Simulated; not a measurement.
CH5AsBF (SMILES CB(F)[AsH2]), singlet, at a GFN2-xTB geometry, with bond 4-2 at 1.4 times its length; the program with SC-NEVPT2/6-31G, CASSCF(4,6).

The input:
Input for the program:
```yaml
crystal:
  periodic: [false, false, false]
  atoms:
    - {symbol: B, position_ang: [0.74735199, 0.62561758, 0.09393847]}
    - {symbol: As, position_ang: [-0.85461054, -0.60816268, -0.04639482]}
    - {symbol: H, position_ang: [-0.10988649, -1.63147715, -0.85515352]}
    - {symbol: H, position_ang: [-1.53583839, 0.31183510, -1.80584238]}
    - {symbol: F, position_ang: [0.50986301, 1.93148973, 0.05553260]}
    - {symbol: C, position_ang: [2.24199484, 0.16487252, 0.29407940]}
    - {symbol: H, position_ang: [2.82342568, 0.87325974, 0.88176614]}
    - {symbol: H, position_ang: [2.73018207, 0.09765275, -0.68011246]}
    - {symbol: H, position_ang: [2.32213237, -0.81977605, 0.75370971]}
basis:
  gaussian:
    orbitals: 6-31G
magnetization: {spin_polarized: false}
correlation: {method: sc_nevpt2, electrons: all, active_space: {window: {electrons: 4, orbitals: 6}}}
```

Output, abridged:

```
Functional definition: HF
739 factors; integrals over basis functions are off by at most 2.6e-4 eV
mean field evaluation 1: about -65269.6152 eV, gradient 2.7e1 eV
mean field evaluation 2: about -65269.6631 eV, gradient 2.7e1 eV
mean field evaluation 4: about -65271.6622 eV, gradient 2.8e0 eV
mean field evaluation 8: about -65271.6944 eV, gradient 1.8e-1 eV
mean field -65271.69466063 eV, -2398.6905360346 hartree, gradient 1.7e-6 eV, S^2 0.000000; 0 other end points of the search recorded, 0 dependent functions left out; unrestricted orbitals would lower it
reference -65271.69466063 eV, -2398.6905360346 hartree; 29, 29 occupied and 37, 37 virtual orbitals, 739 factors
state -65273.18604415 eV, -2398.7453433678 hartree
state -65273.18604415 eV, -2398.7453433678 hartree; corrected -65286.74009145 eV, -2399.2434454189 hartree
state -65273.14522767 eV, -2398.7438433900 hartree
state -65273.14522767 eV, -2398.7438433900 hartree; corrected -65286.72014943 eV, -2399.2427125634 hartree
state -65273.18604415 eV, -2398.7453433678 hartree; corrected -65286.74009145 eV, -2399.2434454189 hartree
state -65273.07202117 eV, -2398.7411531008 hartree
state -65273.07202117 eV, -2398.7411531008 hartree; corrected -65286.70312731 eV, -2399.2420870120 hartree
state -65273.18604415 eV, -2398.7453433678 hartree; corrected -65286.74009145 eV, -2399.2434454189 hartree
Total energy: -65286.74009145 eV, -2399.2434454189 hartree
```
